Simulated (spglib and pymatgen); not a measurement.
**MnAu₂ in I4/mmm**

Space group I4/mmm (No. 139); a = 3.388 Å, b = 3.388 Å, c = 8.755 Å, α = 90.00°, β = 90.00°, γ = 90.00°

```json
[
 {"atom": "Mn", "site": "2a", "symmetry": "4/mmm", "x": "0.0000", "y": "0.0000", "z": "0.0000"},
 {"atom": "Au", "site": "4e", "symmetry": "4mm", "x": "0.0000", "y": "0.0000", "z": "0.3397"}
]
```

Task: What layers does a cut along (001) meet, and what is the surface unit cell?

Result: Surface mesh 3.388 Å × 3.388 Å, angle 90.0°, area 11.48 Å². The stacking repeats (up to a lateral shift) every 4.378 Å. Layers (atoms within 0.1 Å grouped), per mesh:

| layer | height (Å) | atoms | gap to next (Å) |
|---|---|---|---|
| 1 | 0.00 | Au | 1.40 |
| 2 | 1.40 | Mn | 1.40 |
| 3 | 2.81 | Au | 1.57 |

Coordinates from mp-11252 of the Materials Project (computed, not measured). (spglib and pymatgen; tolerance 0.01 Å.)
